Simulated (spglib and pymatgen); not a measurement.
Given:

```yaml
crystal:
  lattice:
    - [-2.70922, 2.70922, 6.32998]
    - [2.70922, -2.70922, 6.32998]
    - [2.70922, 2.70922, -6.32998]
  atoms:
    - { symbol: Fe, position: [0.87500, 0.62500, 0.25000] }
    - { symbol: Fe, position: [0.37500, 0.62500, 0.25000] }
    - { symbol: Fe, position: [0.37500, 0.62500, 0.75000] }
    - { symbol: Fe, position: [0.37500, 0.12500, 0.75000] }
    - { symbol: P, position: [0.00000, 0.00000, 0.00000] }
    - { symbol: P, position: [0.75000, 0.25000, 0.50000] }
    - { symbol: O, position: [0.25000, 0.75000, 0.50000] }
    - { symbol: O, position: [0.50000, 0.50000, 0.00000] }
    - { symbol: O, position: [0.69483, 0.93247, 0.76236] }
    - { symbol: O, position: [0.68247, 0.42011, 0.73764] }
    - { symbol: O, position: [0.17011, 0.93247, 0.23764] }
    - { symbol: O, position: [0.68247, 0.94483, 0.26236] }
    - { symbol: O, position: [0.05517, 0.31753, 0.73764] }
    - { symbol: O, position: [0.06753, 0.30517, 0.23764] }
    - { symbol: O, position: [0.57989, 0.31753, 0.26236] }
    - { symbol: O, position: [0.06753, 0.82989, 0.76236] }
```

Q: Reduce this cell to its standard setting and name the space group.

A: Tetragonal, point group 4/mmm, Pearson symbol tI32; the primitive cell holds 16 atoms. Sites, in one of the equivalent choices of origin:

Space group I4₁/amd, origin choice 1 (No. 141); a = b = 5.418 Å, c = 12.660 Å, α = β = γ = 90.00°

```csv
atom,site,symmetry,x,y,z
Fe,8d,.2/m.,0.2500,0.0000,0.3750
P,4a,-4m2,0.0000,0.0000,0.0000
O,4b,-4m2,0.0000,0.0000,0.5000
O,16h,.m.,0.2376,0.0000,0.0675
```

The structure is the DFT-relaxed one (GGA, GGA+U or r2SCAN) of Materials Project entry mp-18830. (spglib and pymatgen; tolerance 0.01 Å.)
